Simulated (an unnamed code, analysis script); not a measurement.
# Turning one moment of MnPd: two constants from two angles

Does a Heisenberg term describe MnPd? Work out the constants by hand from 90° and 180°, and test them at other angles.

Method: PBEsol, PAW set soft_1 (files made for PBE), in the unnamed code.

## (1) The starting structure

The structure is tetragonal, space group P4/mmm (No. 123). The conventional cell has a = 2.877 Å, b = 2.877 Å, c = 3.585 Å, α = 90.00°, β = 90.00°, γ = 90.00°. Nearest to Mn lie 8 Pd at 2.71 Å and 4 Mn at 2.88 Å. Pd has 8 Mn at 2.71 Å and 4 Pd at 2.88 Å nearest. Farther neighbours are not listed.

As a file:

```cif
data_structure
_symmetry_space_group_name_H-M 'P4/mmm'
_symmetry_Int_Tables_number 123
_cell_length_a 2.8770
_cell_length_b 2.8770
_cell_length_c 3.5850
_cell_angle_alpha 90.000
_cell_angle_beta 90.000
_cell_angle_gamma 90.000
_cell_volume 29.67
loop_
_atom_site_label
_atom_site_type_symbol
_atom_site_symmetry_multiplicity
_atom_site_Wyckoff_symbol
_atom_site_fract_x
_atom_site_fract_y
_atom_site_fract_z
_atom_site_occupancy
Mn1 Mn 1 a 0.00000 0.00000 0.00000 1
Pd1 Pd 1 d 0.50000 0.50000 0.50000 1
```

The cell of this run holds 4 atoms, 2 of them with a starting moment; values «a cell» refer to the cell of the run in question.

## (2) One of the runs

Input file input.yaml:

```yaml
crystal:
  lattice:
    - [5.754, 0.0, 0.0]
    - [2.877, 2.877, 0.0]
    - [2.877, 0.0, 3.585]
  atoms:
    - { symbol: Mn, position: [0.0, 0.0, 0.0], spin: 3.8, spin_axis: [0.0, 0.0, 1.0] }
    - { symbol: Mn, position: [0.5, 0.0, 0.0], spin: 3.8, spin_axis: [0.0, 0.0, -1.0] }
    - { symbol: Pd, position: [0.75, 0.5, 0.5] }
    - { symbol: Pd, position: [0.25, 0.5, 0.5] }
kpoints:
  mp_grid: { grid: [11, 11, 11] }
hamiltonian:
  xc: pbesol
  pseudopotentials: { kind: paw, paw: { folder: soft_1 }, xc_functional: pbe }
scf:
  occupations: { method: fermi_dirac, width: 0.05 }
  max_iter: 120
  convergence: { dr2_threshold: 1.0e-08 }
  lower_state_search: "off"
basis:
  ecutwfc: 420.0
magnetization:
  noncollinear: true
magnetic_configurations:
  lock: { kind: ray, floor_fraction: 0.25 }
  seed: rotate
  angular_fan:
    site: 1
    rotation_axis: [0, 1, 0]
    angles_deg: [0, 30, 60, 90, 135, 180]
```

Launch:

```console
> dft run input.yaml --threads 4 --pin off --max-ram 8192MiB --backend cpu --events-out ev --progress --plain --runs-dir out
```

Numbers of over 12 decimals in the logs are rounded to 6 here.

Output:

```text
Engine: dft, aarch64-unknown-linux-gnu
Pseudopotentials: kind: paw
Pseudopotential: Mn, paw, valence charge 15, recommended cutoff 420 eV (normal), soft_1/Mn.paw
Pseudopotential: Pd, paw, valence charge 18, recommended cutoff 420 eV (normal), soft_1/Pd.paw
Functional definition: PBEsol
  exchange = pbesol_x
  correlation = pbesol_c
Crystal: 4 atoms, lattice volume = 59.347 Å³
[...]
fan1.60                  converged     -21551.4131121                   +89.874     6.14e-5       3.86e-2      1    0     2
  fan1.90                  converged     -21551.3318876                  +171.097     2.58e-5       4.26e-2      1    0     2
  fan1.135                 converged     -21551.2032823                  +299.688     1.54e-4       3.74e-2      1    0     2
  fan1.180                 converged     -21551.1426479                  +360.334    4.74e-16      9.48e-16      0    0    16
[key lines of the parts left out:]
SCF converged after 15 iterations
Magnetization: |M| = 0.0000 μB,  M = (+0.0000, -0.0000, -0.0000) μB
Free energy (F): -21551.502982 eV
Fermi energy:    17.085287 eV
```

Wall time 30 min (4 threads of Arm Neoverse V2, shared host); peak memory 4.1 GiB; 2 h of CPU time.

## (3) The energies

The batch turns atom 1 of the input (counted from 0, Mn) about y, from the antiferromagnetic reference. Energies are those of the cell, corrected to the locked directions.

| angle θ (°) | E (meV) | turned moment (μB) |
| --- | --- | --- |
| 0 | 0.00 | 3.799 |
| 30 | ? | 3.801 |
| 60 | 89.87 | 3.805 |
| 90 | 171.10 | 3.813 |
| 135 | 299.69 | 3.853 |
| 180 | 360.33 | 3.871 |

Wanted: E at 30°.

## (4) Two constants

A bilinear term goes as cos θ and a biquadratic one as cos²θ, so E(θ) = A (1 − cos θ) + B sin²θ. At 180° the sine vanishes: A = E(180°)/2 = 360.33/2 = 180.165 meV. At 90°, E = A + B, so B = 171.10 − (180.165) = -9.065 meV.

| θ (°) | from A and B (meV) | computed (meV) |
| --- | --- | --- |
| 60 | 83.28 | 89.87 |
| 135 | 303.03 | 299.69 |

At 30°: 180.165 × 0.1340 + (-9.065) × 0.2500 = 21.87 meV.

## (5) What came out

| Property | Result |
| --- | --- |
| A | 180 meV |
| B | -9.06 meV |
| predicted at 30° | 21.9 meV |
| computed at 30° | 24.6 meV |

In words: The two constants predict 21.87 meV, and the batch gave 24.56 meV, so the form fails there. The form misses at 60°, so two constants do not describe this curve well. |B| is 5.0 % of |A|, so a Heisenberg term alone is not enough. A > 0: the reference is the lower of the two collinear ends. With two magnetic atoms a cell and E = −Σ J e·e over ordered pairs, A = 2 s J_sum with s = -1 for the reference, so the couplings of one atom to all images of the other sum to -90.1 meV. Couplings of the turned atom to its own images don't enter, and spin–orbit coupling is switched off. The reference is the best of 3 collinear starts, and the real order can be another. Energies are free energies at a smearing of 0.05 eV, and with partly filled levels differences shift, at times strongly, as the smearing goes to zero. In doubt: the program's search for lower states was switched off, so a lower magnetic state than those reached may exist.

[Logs and program files are shortened in this print: banners, set-up blocks, solver, clock and traceback lines can be left out without a mark of their own.]

[Logs are printed without paths, hosts, clocks, repeated set-up lines and the standing remarks that a program may print on its own settings, such as how far it seeks lower states.]

[Hosts, paths, dates, database ids (printed as entryN), source tags and the programs' standing remarks are cut or masked in the printed files.]
